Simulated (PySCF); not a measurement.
Dissociation curve of NaH, singlet.

Methods: UKS-LDA (SVWN5) = unrestricted LDA (SVWN5)/cc-pVDZ run with PySCF 2.14.0; RHF/cc-pVDZ (PySCF); UKS-PBE0 = unrestricted PBE0/cc-pVDZ in PySCF.

Magnitude of the dipole moment (D; its direction can reverse along the curve, and a method can change to another solution) and Mulliken charge of the fragment that holds Na1:

```
R / Å  μ UKS-LDA (SVWN5)  q UKS-LDA (SVWN5)  μ RHF  q RHF  μ UKS-PBE0  q UKS-PBE0
-----  -----------------  -----------------  -----  -----  ----------  ----------
1.40                4.72               0.32   5.76   0.29        5.16        0.32
1.51                4.97               0.30   6.05   0.31        5.43        0.32
1.62                5.21               0.25   6.33   0.30        5.69        0.29
1.68                5.32               0.23   6.48   0.30        5.82        0.26
1.78                5.50               0.19   6.73   0.29        6.02        0.24
1.85                5.62               0.18   6.91   0.28        6.16        0.23
1.89                5.69               0.17   7.01   0.28        6.24        0.22
1.96                5.80               0.17   7.18   0.28        6.38        0.22
2.02                5.89               0.17   7.34   0.29        6.50        0.22
2.10                6.02               0.17   7.55   0.29        6.65        0.22
2.21                6.18               0.18   7.84   0.30        6.87        0.23
2.32                6.34               0.19   8.15   0.31        7.09        0.24
2.54                6.64               0.20   8.79   0.33        7.51        0.25
2.82                6.98               0.22   9.62   0.35        7.39        0.25
3.13                6.56               0.22  10.56   0.36        6.27        0.22
3.43                5.92               0.21  11.44   0.38        5.23        0.18
3.79                5.31               0.19  12.46   0.40        4.00        0.13
4.19                4.75               0.17  13.47   0.41        2.50        0.07
4.64                4.21               0.14  14.46   0.42        0.66        0.01
5.16                3.69               0.12  15.41   0.44        0.09        0.00
5.74                3.22               0.10  16.30   0.46        0.00        0.00
6.62                2.74               0.08  17.48   0.47        0.01        0.00
7.64                2.45               0.07  18.84   0.48        0.00        0.00
```

The unrestricted determinant behind UKS-LDA (SVWN5) is spin-contaminated at 3.13 to 7.64 Å (<S²> up to 0.9, against 0.00 for a pure singlet). The restricted form behind RHF keeps the bonding electrons paired and can't separate into open-shell fragments. The unrestricted determinant behind UKS-PBE0 is spin-contaminated at 2.82 to 7.64 Å (<S²> up to 1.0, against 0.00 for a pure singlet).
